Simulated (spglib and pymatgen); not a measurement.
The cell below is in an arbitrary setting: basis, origin, orientation and order of atoms are not standard.

```yaml
crystal:
  lattice:
    - [-3.16139, -0.73089, 8.29878]
    - [6.96613, -5.67634, 6.93754]
    - [10.25753, 4.84335, -0.44961]
  atoms:
    - { symbol: Eu, position: [0.78463, 0.07721, 0.77867] }
    - { symbol: Eu, position: [0.28463, 0.57721, 0.27867] }
    - { symbol: K, position: [0.28463, 0.82090, 0.52236] }
    - { symbol: K, position: [0.28463, 0.33352, 0.03498] }
    - { symbol: K, position: [0.65467, 0.74497, 0.94643] }
    - { symbol: K, position: [0.78463, 0.83352, 0.53498] }
    - { symbol: K, position: [0.91459, 0.24497, 0.44643] }
    - { symbol: K, position: [0.41459, 0.90945, 0.11091] }
    - { symbol: K, position: [0.15467, 0.40945, 0.61091] }
    - { symbol: K, position: [0.78463, 0.32090, 0.02236] }
    - { symbol: P, position: [0.24021, 0.69920, 0.90066] }
    - { symbol: P, position: [0.82905, 0.95522, 0.15668] }
    - { symbol: P, position: [0.74021, 0.45522, 0.65668] }
    - { symbol: P, position: [0.32905, 0.19920, 0.40066] }
    - { symbol: S, position: [0.50052, 0.57838, 0.11588] }
    - { symbol: S, position: [0.16448, 0.91442, 0.77984] }
    - { symbol: S, position: [0.40478, 0.07838, 0.61588] }
    - { symbol: S, position: [0.55893, 0.22168, 0.42314] }
    - { symbol: S, position: [0.79006, 0.06485, 0.26631] }
    - { symbol: S, position: [0.56874, 0.07604, 0.94146] }
    - { symbol: S, position: [0.29006, 0.08957, 0.29103] }
    - { symbol: S, position: [0.06874, 0.41442, 0.27984] }
    - { symbol: S, position: [0.90478, 0.74000, 0.27750] }
    - { symbol: S, position: [0.66448, 0.57604, 0.44146] }
    - { symbol: S, position: [0.00052, 0.24000, 0.77750] }
    - { symbol: S, position: [0.27920, 0.58957, 0.79103] }
    - { symbol: S, position: [0.77920, 0.56485, 0.76631] }
    - { symbol: S, position: [0.51033, 0.43274, 0.63420] }
    - { symbol: S, position: [0.05893, 0.93274, 0.13420] }
    - { symbol: S, position: [0.01033, 0.72168, 0.92314] }
```

Task: Determine the space group and list the independent atoms.

Result: Orthorhombic, point group mmm, Pearson symbol oI60; the primitive cell holds 30 atoms. Sites, in one of the equivalent choices of origin:

Space group Ibam (No. 72); a = 8.911 Å, b = 18.424 Å, c = 9.832 Å, α = β = γ = 90.00°

```json
[
 {"atom": "K", "site": "8j", "symmetry": "..m", "x": "0.1200", "y": "0.0822", "z": "0.0000"},
 {"atom": "K", "site": "8g", "symmetry": ".2.", "x": "0.0000", "y": "0.2563", "z": "0.2500"},
 {"atom": "Eu", "site": "4b", "symmetry": "222", "x": "0.0000", "y": "0.5000", "z": "0.2500"},
 {"atom": "P", "site": "8j", "symmetry": "..m", "x": "0.2056", "y": "0.3720", "z": "0.0000"},
 {"atom": "S", "site": "8j", "symmetry": "..m", "x": "0.4757", "y": "0.1055", "z": "0.0000"},
 {"atom": "S", "site": "16k", "symmetry": "1", "x": "0.2021", "y": "0.0808", "z": "0.3320"},
 {"atom": "S", "site": "8j", "symmetry": "..m", "x": "0.2446", "y": "0.2624", "z": "0.0000"}
]
```

Structure: Materials Project mp-1180828, relaxed with DFT. Worked out with spglib and pymatgen to 0.01 Å.
